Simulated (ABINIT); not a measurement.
## ABINIT run on KCl (Fm-3m, 2 atoms in the cell): self-consistent single point

Level of theory: PBE, norm-conserving pseudopotentials (PseudoDojo nc-sr-05 PBE standard) (plane waves; ABINIT).

Input:

```
# KCl, PseudoDojo nc-sr-05 PBE standard
pp_dirpath "./"
pseudos "K.upf, Cl.upf"
acell 4.4343585487 4.4343585487 4.4343585487 Angstrom
rprim
         0.0000000000    0.7071067812    0.7071067812
         0.7071067812    0.0000000000    0.7071067812
         0.7071067812    0.7071067812    0.0000000000
natom 2
ntypat 2
znucl 19 17
typat 1 2
xred
         0.0000000000    0.0000000000    0.0000000000
         0.5000000000    0.5000000000    0.5000000000
ecut 37
occopt 3
tsmear 0.02 eV
nband 13
kptopt 1
ngkpt 5 5 5
nshiftk 1
shiftk 0 0 0
nstep 50
toldfe 1.0e-09
prtwf 0
prtden 0
enunit 1
```

Output, abridged:

```
 Symmetries : space group Fm -3 m (#225); Bravais cF (face-center cubic)

 -outvars: echo values of preprocessed input variables --------
            acell      8.3797232321E+00  8.3797232321E+00  8.3797232321E+00 Bohr
             ecut      3.70000000E+01 Hartree
           enunit           1
              ixc     -101130
         kptrlatt        5    0    0      0    5    0      0    0    5
          kptrlen      4.18986162E+01
            natom           2
            nband          13
            ngfft          48      48      48
             nkpt          10
            nstep          50
             nsym          48
           ntypat           2
           occopt           3
            rprim      0.0000000000E+00  7.0710678120E-01  7.0710678120E-01
                       7.0710678120E-01  0.0000000000E+00  7.0710678120E-01
                       7.0710678120E-01  7.0710678120E-01  0.0000000000E+00
          spgroup         225
           toldfe      1.00000000E-09 Hartree
           tsmear      7.34986508E-04 Hartree
            typat      1  2
             xred      0.0000000000E+00  0.0000000000E+00  0.0000000000E+00
                       5.0000000000E-01  5.0000000000E-01  5.0000000000E-01
            znucl       19.00000   17.00000

== DATASET  1 ==================================================================

 Real(R)+Recip(G) space primitive vectors, cartesian coordinates (Bohr,Bohr^-1):
 R(1)=  0.0000000  5.9253591  5.9253591  G(1)= -0.0843831  0.0843831  0.0843831
 R(2)=  5.9253591  0.0000000  5.9253591  G(2)=  0.0843831 -0.0843831  0.0843831
 R(3)=  5.9253591  5.9253591  0.0000000  G(3)=  0.0843831  0.0843831 -0.0843831
 Unit cell volume ucvol=  4.1607730E+02 bohr^3
 Angles (23,13,12)=  6.00000000E+01  6.00000000E+01  6.00000000E+01 degrees

 getcut: wavevector=  0.0000  0.0000  0.0000  ngfft=  48  48  48
         ecut(hartree)=     37.000   => boxcut(ratio)=   2.09192

12 -101130 2 -1 2222                          pspcod,pspxc,lmax,lloc,mmax
     nproj     2     2     2

12 -101130 2 -1 1028                          pspcod,pspxc,lmax,lloc,mmax
     nproj     2     2     2

   2.80825526E+02                                ecore*ucvol(ha*bohr**3)

_setup2: Arith. and geom. avg. npw (full set) are    4475.016    4474.991

--- !BeginCycle
solver: {iscf: 7, nstep: 50, nline: 4, wfoptalg: 0, }
tolerances: {toldfe: 1.00E-09, }
...

     iter   Etot(hartree)      deltaE(h)  residm     vres2
 ETOT  1  -46.570670486761    -4.657E+01 4.923E-02 1.885E+02
 ETOT  2  -46.596552515148    -2.588E-02 1.737E-02 1.617E+01
 ETOT  3  -46.598247103834    -1.695E-03 6.280E-03 1.422E+00
 ETOT  4  -46.598290783050    -4.368E-05 2.006E-03 8.183E-02
 ETOT  5  -46.598291950415    -1.167E-06 8.561E-04 9.847E-04
 ETOT  6  -46.598291973312    -2.290E-08 2.836E-04 7.982E-06
 ETOT  7  -46.598291974216    -9.039E-10 5.549E-04 5.456E-07
 ETOT  8  -46.598291974253    -3.629E-11 1.089E-04 1.088E-08

 At SCF step    8, etot is converged :
  for the second time, diff in etot=  3.629E-11 < toldfe=  1.000E-09

 Cartesian components of stress tensor (hartree/bohr^3)
  sigma(1 1)= -3.23386886E-05  sigma(3 2)=  0.00000000E+00
  sigma(2 2)= -3.23386886E-05  sigma(3 1)=  0.00000000E+00
  sigma(3 3)= -3.23386886E-05  sigma(2 1)=  0.00000000E+00

 ----iterations are completed or convergence reached----

 reduced coordinates (array xred) for    2 atoms
       0.000000000000      0.000000000000      0.000000000000
       0.500000000000      0.500000000000      0.500000000000
 cartesian forces (eV/Angstrom) at end:
    1     -0.00000000000000    -0.00000000000000    -0.00000000000000
    2     -0.00000000000000    -0.00000000000000    -0.00000000000000
 frms,max,avg= 0.0000000E+00 0.0000000E+00   0.000E+00  0.000E+00  0.000E+00 e/A
 length scales=  8.379723232063  8.379723232063  8.379723232063 bohr
              =  4.434358548700  4.434358548700  4.434358548700 angstroms
 Fermi (or HOMO) energy (eV) =   1.74160   Average Vxc (eV)=  -7.68202
 Eigenvalues (   eV  ) for nkpt=  10  k points:
 kpt#   1, nband= 13, wtk=  0.00800, kpt=  0.0000  0.0000  0.0000 (reduced coord)
 -27.34313  -12.30236  -10.80367  -10.80367  -10.80367   -0.17277   -0.17277   -0.17277
   5.05302    8.19919    8.19919    8.19948    9.06264
 prteigrs : prtvol=0 or 1, do not print more k-points.

--- !EnergyTerms
comment             : Components of total free energy in Hartree
kinetic             :  1.59234778985196E+01
hartree             :  9.88179182382483E+00
xc                  : -1.09396124659418E+01
Ewald energy        : -3.09406737224740E+01
psp_core            :  6.74935938185450E-01
local_psp           : -3.76370307778553E+01
non_local_psp       :  6.43881933148864E+00
internal            : -4.65982919742526E+01
'-kT*entropy'       :  5.01757169413106E-16
total_energy        : -4.65982919742526E+01
total_energy_eV     : -1.26800401013175E+03
band_energy         : -5.43354556445074E+00
...

-Cartesian components of stress tensor (GPa)         [Pressure=  9.5144E-01 GPa]
- sigma(1 1)= -9.51436906E-01  sigma(3 2)=  0.00000000E+00
- sigma(2 2)= -9.51436906E-01  sigma(3 1)=  0.00000000E+00
- sigma(3 3)= -9.51436906E-01  sigma(2 1)=  0.00000000E+00

 Calculation completed.
```

The run converged in 8 iterations.

The starting cell has typed, rounded lattice constants, without a prior relaxation at this level. Its lattice was rescaled by up to half a per cent.
